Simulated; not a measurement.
A short convergence ladder for HgI2 (Cm, 6 atoms in the cell)

```xyz
6
Lattice="2.4705 -3.7081 0.0000 2.4705 3.7081 0.0000 0.0000 0.0000 13.9267" Properties=species:S:1:pos:R:3 pbc="T T T"
Hg     2.4705    -1.1607     0.0674
Hg     2.4705     1.1607     6.9807
I      2.4705    -0.7613     8.7891
I      2.4705     0.7613     1.8258
I      2.4705     3.0779     5.1660
I      2.4705    -3.0779    12.1293
```

Base method: PBEsol, default PAW files made with PBE (plane waves).

Base settings: basis.ecutwfc = 420 eV; kpoints.mp_grid.grid = 5 5 1; hamiltonian.xc = pbesol; hamiltonian.pseudopotentials = {kind: paw} (the program's default PAW files); scf.occupations.method = fermi_dirac; scf.occupations.width = 0.02 eV.

**The width of Fermi-Dirac smearing**

The mesh stays at the base's, so the ladder's end is converged at best in this setting alone.

Only quantities that move along the ladder and can be compared are tabulated.

```tsv
scf.occupations.width	free energy less the last step's (meV/atom)	pressure (GPa)	largest difference of a force vector from the last step's (eV/Å)
1 eV	-524.67	2.55	1.294
0.5 eV	-56.38	0.20	0.370
0.2 eV	-0.38	-0.52	0.007
0.1 eV	0.00	-0.53	0.000
```

Widest scf.occupations.width that holds the free energy within 1 meV/atom of the last step, with all finer ones: 0.2 eV; the step before is off by 56 meV/atom.

Widest scf.occupations.width that holds the forces within 0.02 eV/Å of the last step, with all finer ones: 0.2 eV; the step before is off by 0.37 eV/Å.

Widest scf.occupations.width that holds the pressure within 1 GPa of the last step, with all finer ones: 0.5 eV; the step before is off by 3.1 GPa.

On the base run: the starting cell comes from a database of computed structures (which also holds hypothetical and non-ambient phases and stackings), without a prior relaxation at this level. Its lattice was rescaled by up to half a per cent. One atom was moved a little off its site on purpose. The program's pressure includes its estimate of the finite-basis (Pulay) stress.

Keys are those of the program.
